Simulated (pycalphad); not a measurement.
An equivalent pycalphad script:

```python
from pycalphad import Database, equilibrium, calculate, variables as v
import numpy as np
db = Database('COST507.tdb')
comps = ['CU', 'NI', 'VA']
phases = ['FCC_A1', 'LIQUID']
eq = equilibrium(db, comps, phases, {v.X('NI'): 0.1492, v.T: np.arange(1950, 499, -75), v.P: 101325, v.N: 1}, output=['HM', 'SM'])
```

All values are pycalphad results on the COST 507 light-alloy database (1999) (1 atm), not direct measurements. The database dates from 1999; later assessments differ in places, in temperatures and in the compounds included. Phase fractions are per mole of atoms. Diffusion is slow at the low end, where real alloys seldom reach equilibrium.

Results at three of the temperatures:

```
T = 1800.00 K, P = 101325 Pa, N = 1 mol of atoms
G = -114505 J/mol, H = 59531 J/mol, S = 96.69 J/(mol K)  (SER reference)
chemical potentials (J/mol): Cu -112545, Ni -125685
phase             fraction      x(Cu)      x(Ni)
LIQUID              1.0000     0.8508     0.1492
```

```
T = 1350.00 K, P = 101325 Pa, N = 1 mol of atoms
G = -73789 J/mol, H = 30563 J/mol, S = 77.30 J/(mol K)  (SER reference)
chemical potentials (J/mol): Cu -72298, Ni -82294
phase             fraction      x(Cu)      x(Ni)
FCC_A1              1.0000     0.8508     0.1492
```

```
T = 1275.00 K, P = 101325 Pa, N = 1 mol of atoms
G = -68057 J/mol, H = 28279 J/mol, S = 75.56 J/(mol K)  (SER reference)
chemical potentials (J/mol): Cu -66726, Ni -75646
phase             fraction      x(Cu)      x(Ni)
FCC_A1              1.0000     0.8508     0.1492
```

Changes of the phase set, refined by bisection:

```tsv
T (°C)	phases above	phases below
1168.8	liquid	fcc + liquid
1141.5	fcc + liquid	fcc
```

FCC_A1 is fcc.
